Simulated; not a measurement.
# K3BeF5 (I4/mcm): the host for defect calculations

Before any defect goes in: K3BeF5 (I4/mcm) at rest, and how it screens a charge.

Calculated with an electronic-structure code; plane-wave PAW DFT, PBEsol; relaxation of the host's cell and atoms; PAW set soft_1, in the first sound run; inputs show where later runs differ.

Report form: the programs' logs are mostly left out.

## 1. Starting point

Symmetry: I4/mcm, No. 140, tetragonal system. Conventional cell: a = 7.075 Å, b = 7.075 Å, c = 10.696 Å, α = 90.00°, β = 90.00°, γ = 90.00°. Nearest to K lie 8 F at 2.60 to 2.80 Å. K has 10 F at 2.67 to 2.94 Å nearest. Nearest to Be lie 4 F at 1.56 Å. Nearest to F lie 1 Be at 1.56 Å and 5 K at 2.63 to 2.94 Å. F has 6 K at 2.60 to 2.67 Å nearest. Farther neighbours and most contacts between anions are not listed.

## 2. Host cell relaxation

Lattice and positions are set free, within the symmetry that the program keeps.

cell/input.yaml reads:

```yaml
crystal:
  lattice:
    - [-3.5376058, 3.5376058, 5.3479918]
    - [3.5376058, -3.5376058, 5.3479918]
    - [3.5376058, 3.5376058, -5.3479918]
  atoms:
    - { symbol: K, position: [0.17818147, 0.67818147, 0.85636294] }
    - { symbol: K, position: [0.32181853, 0.17818147, 0.5] }
    - { symbol: K, position: [0.82181853, 0.32181853, 0.14363706] }
    - { symbol: K, position: [0.67818147, 0.82181853, 0.5] }
    - { symbol: K, position: [0.75, 0.75, 0.0] }
    - { symbol: K, position: [0.25, 0.25, 0.0] }
    - { symbol: Be, position: [0.75, 0.25, 0.5] }
    - { symbol: Be, position: [0.25, 0.75, 0.5] }
    - { symbol: F, position: [0.71038412, 0.46136072, 0.5] }
    - { symbol: F, position: [0.03863928, 0.78961588, 0.5] }
    - { symbol: F, position: [0.46136072, 0.96136072, 0.7509766] }
    - { symbol: F, position: [0.21038412, 0.71038412, 0.2490234] }
    - { symbol: F, position: [0.5, 0.5, 0.0] }
    - { symbol: F, position: [0.0, 0.0, 0.0] }
    - { symbol: F, position: [0.78961588, 0.28961588, 0.7509766] }
    - { symbol: F, position: [0.53863928, 0.03863928, 0.2490234] }
    - { symbol: F, position: [0.28961588, 0.53863928, 0.5] }
    - { symbol: F, position: [0.96136072, 0.21038412, 0.5] }
basis:
  ecutwfc: 420
  xc_grid: 2
hamiltonian:
  xc: pbesol
  pseudopotentials: { kind: paw, paw: { folder: soft_1 }, xc_functional: pbe }
kpoints:
  mp_grid: { grid: [6, 6, 6] }
scf:
  occupations: { method: fixed }
  max_iter: 100
relax:
  f_tol: 0.005
  max_steps: 60
  cell: {}
output:
  forces: true
  stress: true
checkpoint:
  write: "../cell.run"
  compress: false
  write_wavefunctions: false
  write_every: 100000
```

Started as:

```sh
$ dft run input.yaml --threads 4 --pin off --max-ram 15073MiB --backend cpu --events-out ev --progress --plain --runs-dir out
```

Elapsed: 60 s, on 4 threads of Arm Neoverse V2, shared host; peak memory 1 GiB; 3.9 min of CPU time.

The steps of the relaxation:

| step | energy less that of the first step (eV) | largest force component (eV/Å) | pressure (GPa) | volume (Å³) |
| --- | --- | --- | --- | --- |
| 1 | 0.0000 | 0.0181 | 0.30 | 267.71 |
| 2 | 0.0032 | 0.0132 | -0.11 | 271.49 |
| 3 | 0.0004 | 0.0062 | 0.01 | 270.29 |
| 4 | 0.0003 | 0.0029 | 0.01 | 270.24 |
| 5 | -0.0040 | 0.0031 | 0.05 | 270.24 |
| 6 | -0.0036 | 0.0008 | 0.00 | 270.52 |
| 7* | -0.0041 | 0.0008 | 0.00 | 270.52 |

Relaxation steps marked * repeat the geometry before them on a plane-wave basis chosen anew for their cell, so energy and pressure can jump there. The log counts 2 steps on a newly chosen plane-wave basis, not all of them marked here; energy and pressure can jump at such steps.

The run keeps the 16 symmetry operations that it works with, so distortions that break them were not tested.

| conventional cell, symmetrised | before | after | change |
| --- | --- | --- | --- |
| a (Å) | 7.075 | 7.098 | +0.3 % |
| b (Å) | 7.075 | 7.098 | +0.3 % |
| c (Å) | 10.696 | 10.738 | +0.4 % |
| volume (Å³/atom) | 14.87 | 15.03 | +1.1 % |

The atoms that moved most (Å, as changes of fractional coordinates times the final cell):

| atom | dx | dy | dz | length |
| --- | --- | --- | --- | --- |
| K1 | 0.010 | 0.010 | 0.000 | 0.015 |
| K4 | -0.010 | 0.010 | 0.000 | 0.015 |
| K3 | -0.010 | -0.010 | 0.000 | 0.015 |
| K2 | 0.010 | -0.010 | 0.000 | 0.015 |
| F15 | -0.005 | -0.005 | -0.002 | 0.007 |
| F17 | 0.005 | -0.005 | -0.002 | 0.007 |
| F12 | 0.005 | 0.005 | 0.002 | 0.007 |
| F9 | -0.005 | 0.005 | 0.002 | 0.007 |

This step gave:

```yaml
pressure: 0.002679 GPa
```

The relaxation ends with a largest force component of 7.7e-4 eV/Å and a pressure of 0.00 GPa.

## 3. Dielectric tensors of the host

The response to a uniform electric field gives the electronic dielectric tensor.

This step: plane-wave PAW DFPT, PBEsol; dielectric tensors, Born charges and zone-centre modes of the host; PAW set soft_1.

eps/input.yaml reads:

```yaml
crystal:
  lattice:
    - [-3.5491216856, 3.5491216856, 5.3691431617]
    - [3.5491216856, -3.5491216856, 5.3691431617]
    - [3.5491216856, 3.5491216856, -5.3691431617]
  atoms:
    - { symbol: K, position: [0.1796500907, 0.6796500907, 0.8593001814] }
    - { symbol: K, position: [0.3203499093, 0.1796500907, 0.5] }
    - { symbol: K, position: [0.8203499093, 0.3203499093, 0.1406998186] }
    - { symbol: K, position: [0.6796500907, 0.8203499093, 0.5] }
    - { symbol: K, position: [0.75, 0.75, 0.0] }
    - { symbol: K, position: [0.25, 0.25, 0.0] }
    - { symbol: Be, position: [0.75, 0.25, 0.5] }
    - { symbol: Be, position: [0.25, 0.75, 0.5] }
    - { symbol: F, position: [0.711222136, 0.460807481, 0.5] }
    - { symbol: F, position: [0.039192519, 0.788777864, 0.5] }
    - { symbol: F, position: [0.460807481, 0.960807481, 0.749585345] }
    - { symbol: F, position: [0.211222136, 0.711222136, 0.250414655] }
    - { symbol: F, position: [0.5, 0.5, 0.0] }
    - { symbol: F, position: [0.0, 0.0, 0.0] }
    - { symbol: F, position: [0.788777864, 0.288777864, 0.749585345] }
    - { symbol: F, position: [0.539192519, 0.039192519, 0.250414655] }
    - { symbol: F, position: [0.288777864, 0.539192519, 0.5] }
    - { symbol: F, position: [0.960807481, 0.211222136, 0.5] }
basis:
  ecutwfc: 420
hamiltonian:
  xc: pbesol
  pseudopotentials: { kind: paw, paw: { folder: soft_1 }, xc_functional: pbe }
kpoints:
  mp_grid: { grid: [5, 5, 5] }
scf:
  occupations: { method: fixed }
  max_iter: 100
phonons:
  method: dfpt
  dielectric: true
  rigid_motions: translations
```

Elapsed: 14 min, on 4 threads; peak memory 5.3 GiB; 57 min of CPU time.

Electronic dielectric tensor:

```
2.03 0.00 0.00
0.00 2.03 0.00
0.00 0.00 2.03
```

Static dielectric tensor:

```
8.12 0.00 0.00
0.00 8.12 0.00
0.00 0.00 6.67
```

The electronic dielectric tensor is isotropic, 2.03. The principal values of the static dielectric tensor are 6.67, 8.12 and 8.12.

## 4. Primitive cell on a dense mesh

A dense mesh gives the host's converged energy, against which the supercell's sampling is tested.

This step: plane-wave PAW DFT, PBEsol; single point of the host's primitive cell on a dense mesh; PAW set soft_1.

dense/input.yaml, as its differences from eps/input.yaml of step 3:

```diff
@@ -26,2 +26,3 @@
   ecutwfc: 420
+  xc_grid: 2
 hamiltonian:
@@ -30,9 +31,5 @@
 kpoints:
-  mp_grid: { grid: [5, 5, 5] }
+  mp_grid: { grid: [6, 6, 6] }
 scf:
-  occupations: { method: fixed }
-  max_iter: 100
-phonons:
-  method: dfpt
-  dielectric: true
-  rigid_motions: translations
+  occupations: { method: fermi_dirac, width: 0.01 }
+  max_iter: 80
```

Run time: 11 s. Hardware: 4 threads; peak memory 1 GiB.

## 5. Self-consistent run

This step: plane-wave PAW DFT, PBEsol; single point of the defect-free supercell, a test of its k-points; PAW set soft_1.

System of this step: K3BeF5 (I4/mcm). It takes space group I4/mcm (No. 140, tetragonal). Conventional cell: a = 7.098 Å, b = 7.098 Å, c = 10.738 Å, α = 90.00°, β = 90.00°, γ = 90.00°. K has 8 F at 2.61 to 2.81 Å nearest. Nearest to K lie 10 F at 2.68 to 2.95 Å. Nearest to Be lie 4 F at 1.56 Å. F has 1 Be at 1.56 Å and 5 K at 2.64 to 2.95 Å nearest. F has 6 K at 2.61 to 2.68 Å nearest. Farther neighbours and most contacts between anions are not listed.

pristine.sampling/input.yaml reads:

```yaml
crystal:
  lattice:
    - [7.0982433712, 0.0, 0.0]
    - [0.0, 7.0982433712, 0.0]
    - [0.0, 0.0, 10.7382863234]
  atoms:
    - { symbol: K, position: [0.1796500907, 0.6796500907, 0.5] }
    - { symbol: K, position: [0.6796500907, 0.1796500907, 0.0] }
    - { symbol: K, position: [0.1796500907, 0.3203499093, 0.0] }
    - { symbol: K, position: [0.6796500907, 0.8203499093, 0.5] }
    - { symbol: K, position: [0.3203499093, 0.8203499093, 0.0] }
    - { symbol: K, position: [0.8203499093, 0.3203499093, 0.5] }
    - { symbol: K, position: [0.3203499093, 0.1796500907, 0.5] }
    - { symbol: K, position: [0.8203499093, 0.6796500907, 0.0] }
[... 24 atom lines left out ...]
    - { symbol: F, position: [0.3752073275, 0.1247926725, 0.1639851915] }
    - { symbol: F, position: [0.8752073275, 0.6247926725, 0.6639851915] }
    - { symbol: F, position: [0.3752073275, 0.1247926725, 0.8360148085] }
    - { symbol: F, position: [0.8752073275, 0.6247926725, 0.3360148085] }
basis:
  ecutwfc: 420
  xc_grid: 2
hamiltonian:
  xc: pbesol
  pseudopotentials: { kind: paw, paw: { folder: soft_1 }, xc_functional: pbe }
kpoints:
  mp_grid: { grid: [1, 1, 1], shift: [0.25, 0.25, 0.25] }
scf:
  occupations: { method: fermi_dirac, width: 0.01 }
  max_iter: 80
```

Wall time 2.3 s (4 threads); peak memory 0.71 GiB.

This step gave:

* energy over dense mesh: -7.51e-6 eV/atom

## 6. Defect free supercell relaxed from its symmetric sites

This cell, the one that will hold the defects, is built from the relaxed host. Its coarser k-points can move the atoms a little, so it is relaxed from the symmetric sites, as the reference for the test of stability.

This step: plane-wave PAW DFT, PBEsol; relaxation of the defect-free supercell from its symmetric sites; PAW set soft_1.

pristine.symmetric/input.yaml, as its differences from pristine.sampling/input.yaml of step 5:

```diff
@@ -53 +53,12 @@
   max_iter: 80
+output:
+  forces: true
+relax:
+  f_tol: 0.01
+  max_steps: 60
+  escape_saddle: false
+checkpoint:
+  write: "../pristine.symmetric.run"
+  compress: false
+  write_wavefunctions: false
+  write_every: 100000
```

Run time: 3.1 s. Hardware: 4 threads; peak memory 0.73 GiB.

Hardly anything moved in the relaxation; the energy changed by under 0.2 meV an atom.

## 7. Defect free supercell relaxed from displaced atoms

This step: plane-wave PAW DFT, PBEsol; relaxation of the defect-free supercell from random displacements, a test of the host's stability; PAW set soft_1.

pristine.rattled/input.yaml, as its differences from pristine.symmetric/input.yaml of step 6:

```diff
@@ -57,6 +57,6 @@
   f_tol: 0.01
-  max_steps: 60
-  escape_saddle: false
+  max_steps: 120
+  random_displacement: { amplitude: 0.08, seed: 7242 }
 checkpoint:
-  write: "../pristine.symmetric.run"
+  write: "../pristine.rattled.run"
   compress: false
```

Wall time 15 s (4 threads); peak memory 0.75 GiB; 54 s of CPU time.

Relaxation path:

| step | energy less that of the first step (eV) | largest force component (eV/Å) |
| --- | --- | --- |
| 1 | 0.0000 | 2.0215 |
| 2 | -0.3800 | 1.5231 |
| 3 | -0.7312 | 0.0290 |
| 4 | -0.7312 | 0.0291 |
| 5 | -0.7342 | 0.0030 |

The atoms that moved most (Å, from the sites as typed, ahead of the random displacement, the mean shift of all atoms taken out):

| atom | dx | dy | dz | length |
| --- | --- | --- | --- | --- |
| F18 | -0.005 | -0.009 | -0.003 | 0.010 |
| F23 | 0.007 | -0.004 | 0.003 | 0.009 |
| F31 | -0.003 | 0.007 | -0.005 | 0.009 |
| F24 | -0.002 | 0.008 | 0.003 | 0.008 |
| F33 | -0.006 | -0.005 | 0.002 | 0.008 |
| F30 | 0.007 | -0.002 | 0.004 | 0.008 |
| F29 | -0.004 | 0.006 | 0.002 | 0.008 |
| F19 | -0.001 | -0.006 | 0.004 | 0.007 |

Final coordinates:

```xyz
36
Lattice="7.0982 0.0000 0.0000 0.0000 7.0982 0.0000 0.0000 0.0000 10.7383" Properties=species:S:1:pos:R:3 pbc="T T T"
K     1.2758    4.8392    5.3706
K     4.8243    1.2908    0.0018
K     1.2772    2.2895    0.0029
K     4.8273    5.8376    5.3725
K     2.2753    5.8407    0.0032
K     5.8262    2.2917    5.3721
K     2.2740    1.2925    5.3699
K     5.8222    4.8422    0.0021
K     0.0032    0.0163    8.0525
K     3.5515    3.5648    2.6898
K     0.0004    0.0167    2.6843
K     3.5497    3.5637    8.0590
Be   -0.0006    3.5673    2.6860
Be    3.5515    0.0155    8.0555
Be    0.0033    3.5662    8.0565
Be    3.5510    0.0168    2.6880
F     0.8868    2.6820    3.6086
F     4.4317    6.2204    8.9770
F     0.8860    2.6737    7.1363
F     4.4396    6.2337    1.7628
F     0.8924    4.4517    8.9769
F     4.4339    0.9081    3.6090
F     2.6721    6.2251    3.6139
F     6.2117    2.6875    8.9827
F     0.0015    0.0165    5.3669
F     3.5484    3.5647    0.0076
F     0.0001    0.0173   -0.0028
F     3.5500    3.5645    5.3774
F     0.8833    4.4577    1.7651
F     4.4430    0.9000    7.1364
F     2.6622    6.2360    7.1279
F     6.2147    2.6812    1.7600
F     2.6586    0.8972    1.7655
F     6.2202    4.4524    7.1289
F     2.6696    0.9028    8.9818
F     6.2089    4.4485    3.6111
```

The relaxation ends 20 meV an atom lower than the displaced start, with a largest force component of 0.0030 eV/Å.

## 8. What came out

| Quantity | Value |
| --- | --- |
| primitive cell vectors, lengths | 7.350, 7.350, 7.350 Å |
| electronic dielectric constant | 2.03 |
| static dielectric constant | principal values (6.67, 8.12, 8.12) |
| gap on the k-mesh of the response run (PBEsol) | 6.41 eV |
| supercell relaxed in its symmetry less the displaced and relaxed one | 0.000 eV |
| energy an atom at one point at (¼, ¼, ¼) less that on the dense mesh | 0.000 eV |

**Reading.** Step 7: The energy fell by 0.734 eV from the randomly displaced start; against the sites as typed, F18 ends farthest off, by 0.01 Å, once the mean shift is taken out. The displaced cell ends within 0.01 eV of the symmetric one relaxed in its symmetry, so no lower structure shows in this supercell. The k-mesh can miss the band edges, so this gap is an upper bound at this level. All at zero temperature.

[Logs are printed without paths, hosts, clocks, repeated set-up lines and the standing remarks that a program may print on its own settings, such as how far it seeks lower states.]

[Hosts, paths, dates, database ids (printed as entryN), source tags and the programs' standing remarks are cut or masked in the printed files.]

[Runs of the host that timed out are not shown.]

[For some hosts the program warned that the k-mesh of the response run may be too coarse for force constants and the static dielectric constant; such warnings are not always shown.]
